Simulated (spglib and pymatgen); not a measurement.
CaH3Pd in Pm-3m

Space group Pm-3m (No. 221); a = b = c = 3.7067 Å, α = β = γ = 90.00°

| atom | site | symmetry | x | y | z |
|---|---|---|---|---|---|
| Ca | 1b | m-3m | 0.5000 | 0.5000 | 0.5000 |
| H | 3d | 4/mm.m | 0.0000 | 0.0000 | 0.5000 |
| Pd | 1a | m-3m | 0.0000 | 0.0000 | 0.0000 |

Question: What layers does a cut along (001) meet, and what is the surface unit cell?

Answer: Surface mesh 3.707 Å × 3.707 Å, angle 90.0°, area 13.74 Å². The stacking repeats (up to a lateral shift) every 3.707 Å. Layers (atoms within 0.1 Å grouped), per mesh:

```csv
layer,height (Å),atoms,gap to next (Å)
1,0.00,H2 Pd,1.85
2,1.85,Ca H,1.85
```

The structure is the DFT-relaxed one (GGA, GGA+U or r2SCAN) of Materials Project entry mp-1207169. Analysis: spglib and pymatgen, 0.01 Å.
